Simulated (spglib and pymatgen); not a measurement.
Total pair distribution g(r) of the ideal crystal, all pairs weighted alike, broadened by a Gaussian of σ = 0.08 Å:

```json
[
 {"r (Å)": "1.4", "g(r)": "0.00"},
 {"r (Å)": "1.5", "g(r)": "0.03"},
 {"r (Å)": "1.6", "g(r)": "0.43"},
 {"r (Å)": "1.7", "g(r)": "1.57"},
 {"r (Å)": "1.8", "g(r)": "1.49"},
 {"r (Å)": "1.9", "g(r)": "0.35"},
 {"r (Å)": "2.0", "g(r)": "0.27"},
 {"r (Å)": "2.1", "g(r)": "1.23"},
 {"r (Å)": "2.2", "g(r)": "1.91"},
 {"r (Å)": "2.3", "g(r)": "1.80"},
 {"r (Å)": "2.4", "g(r)": "1.03"},
 {"r (Å)": "2.5", "g(r)": "0.20"},
 {"r (Å)": "2.6", "g(r)": "0.04"},
 {"r (Å)": "2.7", "g(r)": "0.41"},
 {"r (Å)": "2.8", "g(r)": "1.43"},
 {"r (Å)": "2.9", "g(r)": "1.55"},
 {"r (Å)": "3.0", "g(r)": "0.83"},
 {"r (Å)": "3.1", "g(r)": "0.73"},
 {"r (Å)": "3.2", "g(r)": "0.80"},
 {"r (Å)": "3.3", "g(r)": "1.26"},
 {"r (Å)": "3.4", "g(r)": "1.48"},
 {"r (Å)": "3.5", "g(r)": "1.40"},
 {"r (Å)": "3.6", "g(r)": "1.36"},
 {"r (Å)": "3.7", "g(r)": "1.48"},
 {"r (Å)": "3.8", "g(r)": "1.22"},
 {"r (Å)": "3.9", "g(r)": "0.99"},
 {"r (Å)": "4.0", "g(r)": "0.58"},
 {"r (Å)": "4.1", "g(r)": "0.42"},
 {"r (Å)": "4.2", "g(r)": "0.46"},
 {"r (Å)": "4.3", "g(r)": "0.48"},
 {"r (Å)": "4.4", "g(r)": "0.69"},
 {"r (Å)": "4.5", "g(r)": "1.09"},
 {"r (Å)": "4.6", "g(r)": "1.25"},
 {"r (Å)": "4.7", "g(r)": "1.11"},
 {"r (Å)": "4.8", "g(r)": "1.06"},
 {"r (Å)": "4.9", "g(r)": "1.20"},
 {"r (Å)": "5.0", "g(r)": "1.23"},
 {"r (Å)": "5.1", "g(r)": "1.17"},
 {"r (Å)": "5.2", "g(r)": "1.22"},
 {"r (Å)": "5.3", "g(r)": "1.20"},
 {"r (Å)": "5.4", "g(r)": "1.26"},
 {"r (Å)": "5.5", "g(r)": "1.14"},
 {"r (Å)": "5.6", "g(r)": "0.90"},
 {"r (Å)": "5.7", "g(r)": "0.97"},
 {"r (Å)": "5.8", "g(r)": "0.83"},
 {"r (Å)": "5.9", "g(r)": "0.69"},
 {"r (Å)": "6.0", "g(r)": "0.62"}
]
```

Task: Which structure gives this pair distribution?
A) VBiPbO5, C2/m (No. 12), a = 13.4238 Å, b = 5.6557 Å, c = 7.2837 Å, α = γ = 90.00°, β = 111.46°
B) VBiPbO5, P-1 (No. 2), a = 5.7077 Å, b = 7.1726 Å, c = 7.2143 Å, α = 106.86°, β = 112.15°, γ = 97.24°
C) MnVBiO5, P-1 (No. 2), a = 5.4663 Å, b = 7.0505 Å, c = 7.0996 Å, α = 109.76°, β = 107.66°, γ = 96.84°
D) VBiPbO5, P1 (No. 1), a = 5.8314 Å, b = 7.3177 Å, c = 7.3291 Å, α = 106.29°, β = 97.95°, γ = 112.39°

Result: C, MnVBiO5, P-1 (No. 2), a = 5.4663 Å, b = 7.0505 Å, c = 7.0996 Å, α = 109.76°, β = 107.66°, γ = 96.84°

Other candidates: VBiPbO5, DFT-relaxed, Materials Project mp-23642; VBiPbO5, DFT-relaxed, Materials Project mp-560699; VBiPbO5, DFT-relaxed, Materials Project mp-23637.

Coordinates from mp-558892 of the Materials Project (computed, not measured). By spglib and pymatgen, symprec 0.01 Å.
